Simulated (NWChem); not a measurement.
```csv
,SMILES,formula,geometry optimised at
A,C[SiH2]N=C=O,C2H5NOSi,PBE-D3(BJ)/def2-SVP
B,C/N=C/[SiH2]N,C2H8N2Si,PBE0/def2-SVP
C,N[SiH](N)Br,SiN2H5Br,B3LYP/6-31G* (spherical d)
D,CN[SiH2]F,CH6FNSi,PBE0/def2-SVP
```

Task: Rank by solvation free energy in water, lowest first, as NWChem gives it at B3LYP/6-31G* with SMD on gas-phase geometries. Flexible species stand in one conformer each, which need not be the lowest.

Result: C (-4.7 kcal/mol), B (-1.7 kcal/mol), D (-0.5 kcal/mol), A (3.5 kcal/mol)
